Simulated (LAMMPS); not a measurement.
Molecular dynamics of Cu (fcc) with 25 % of Cu sites Ni, 4000 atoms, at 1010 K and 0 GPa, heated as the crystal.

Method: classical MD, pair style eam/alloy, file CuNi.eam.alloy (LAMMPS).

| frequency (THz) | spectral density (1/THz), total | spectral density (1/THz), Cu | spectral density (1/THz), Ni |
|---|---|---|---|
| 0.06650 | 0.0004 | 0.0003 | 0.0001 |
| 0.3335 | 0.0024 | 0.0018 | 0.0006 |
| 0.6000 | 0.0066 | 0.0050 | 0.0016 |
| 0.8665 | 0.0140 | 0.0106 | 0.0034 |
| 1.133 | 0.0222 | 0.0168 | 0.0054 |
| 1.400 | 0.0292 | 0.0223 | 0.0069 |
| 1.667 | 0.0425 | 0.0326 | 0.0099 |
| 1.933 | 0.0580 | 0.0445 | 0.0135 |
| 2.200 | 0.0750 | 0.0580 | 0.0171 |
| 2.466 | 0.0957 | 0.0745 | 0.0212 |
| 2.733 | 0.1222 | 0.0956 | 0.0266 |
| 3.000 | 0.1562 | 0.1219 | 0.0343 |
| 3.267 | 0.1834 | 0.1424 | 0.0411 |
| 3.534 | 0.1992 | 0.1539 | 0.0453 |
| 3.800 | 0.2095 | 0.1601 | 0.0494 |
| 4.066 | 0.2172 | 0.1645 | 0.0527 |
| 4.334 | 0.2217 | 0.1674 | 0.0544 |
| 4.600 | 0.2143 | 0.1589 | 0.0554 |
| 4.867 | 0.1930 | 0.1403 | 0.0527 |
| 5.133 | 0.1715 | 0.1245 | 0.0470 |
| 5.400 | 0.1523 | 0.1110 | 0.0414 |
| 5.666 | 0.1389 | 0.1014 | 0.0375 |
| 5.934 | 0.1383 | 0.1018 | 0.0365 |
| 6.200 | 0.1514 | 0.1105 | 0.0409 |
| 6.466 | 0.1680 | 0.1198 | 0.0482 |
| 6.733 | 0.1700 | 0.1177 | 0.0524 |
| 7.000 | 0.1482 | 0.0993 | 0.0489 |
| 7.267 | 0.1121 | 0.0736 | 0.0385 |
| 7.534 | 0.0775 | 0.0507 | 0.0268 |
| 7.800 | 0.0524 | 0.0346 | 0.0178 |
| 8.066 | 0.0370 | 0.0248 | 0.0122 |
| 8.334 | 0.0279 | 0.0188 | 0.0091 |
| 8.600 | 0.0220 | 0.0149 | 0.0072 |
| 8.867 | 0.0179 | 0.0120 | 0.0058 |
| 9.133 | 0.0145 | 0.0098 | 0.0047 |
| 9.400 | 0.0121 | 0.0083 | 0.0038 |
| 9.666 | 0.0102 | 0.0070 | 0.0032 |
| 9.934 | 0.0087 | 0.0059 | 0.0028 |
| 10.20 | 0.0075 | 0.0051 | 0.0024 |
| 10.47 | 0.0067 | 0.0046 | 0.0022 |
| 10.73 | 0.0060 | 0.0041 | 0.0019 |
| 11.00 | 0.0052 | 0.0035 | 0.0016 |
| 11.27 | 0.0045 | 0.0030 | 0.0014 |
| 11.53 | 0.0039 | 0.0026 | 0.0013 |
| 11.80 | 0.0034 | 0.0023 | 0.0011 |
| 12.07 | 0.0029 | 0.0019 | 0.0009 |
| 12.33 | 0.0024 | 0.0016 | 0.0008 |
| 12.60 | 0.0021 | 0.0014 | 0.0007 |
| 12.87 | 0.0017 | 0.0012 | 0.0006 |
| 13.13 | 0.0015 | 0.0010 | 0.0005 |

The data show:
- state found: crystal; no diffusion seen in 30 ps
- mean frequency of the velocity spectrum: 5.0 THz

Caution: the random arrangement on this lattice is imposed, and need not be a phase that exists in equilibrium. Caution: a run this short can hold a crystal over, or a liquid under, the potential's melting point.
